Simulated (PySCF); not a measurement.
Gas-phase reaction: 3 InH + C + 2 CH3 = 3 InCH3

Method: PySCF energies (xtb for GFN2) plus ideal-gas RRHO corrections (1 bar). † marks an energy on the PBE0/def2-TZVP geometry and frequencies; other levels use their own. CCSD(T) freezes the core. Open shells (unrestricted): C (multiplicity 3, electronic degeneracy 9), CH3 (multiplicity 2); the rest are closed-shell singlets. GFN2 has no spin-polarisation term. Spin-orbit splitting is ignored; it lowers the true energy and changes the entropy of C. In: scalar-relativistic def2 core potential, no spin-orbit coupling. InH, InCH3: computed as isolated molecules; such fragments, hydroxides, amides, oligomers or adducts are transient or little studied in the gas. CCSD(T) isn't extrapolated to the basis-set limit; its ΔH°(298 K) is -1076.8 kJ in def2-SVP and -1117.4 kJ in def2-TZVPP. The harmonic model lacks anharmonicity and excited electronic states, which grow with temperature; levels with a mode under 35 cm⁻¹ are left out.

ΔH° and ΔS° at 298 K: BLYP/def2-TZVP† -1089 kJ, -392 J/K; CCSD(T)/def2-SVP† -1077 kJ, -392 J/K; GFN2-xTB -1289 kJ, -386 J/K; PBE0/def2-SVP† -1157 kJ, -392 J/K.

Task: With the heat capacities included, give log10 K (1 bar) at 1000, 1200, 1400, 1800, 2000 K from BLYP/def2-TZVP†, CCSD(T)/def2-SVP†, GFN2-xTB, PBE0/def2-SVP†.

Result: 
```tsv
T (K)	BLYP/def2-TZVP†	CCSD(T)/def2-SVP†	GFN2-xTB	PBE0/def2-SVP†
1000	35.9	35.3	46.6	39.4
1200	26.4	25.8	35.3	29.3
1400	19.6	19.1	27.3	22.1
1800	10.5	10.2	16.5	12.5
2000	7.4	7.1	12.8	9.1
```
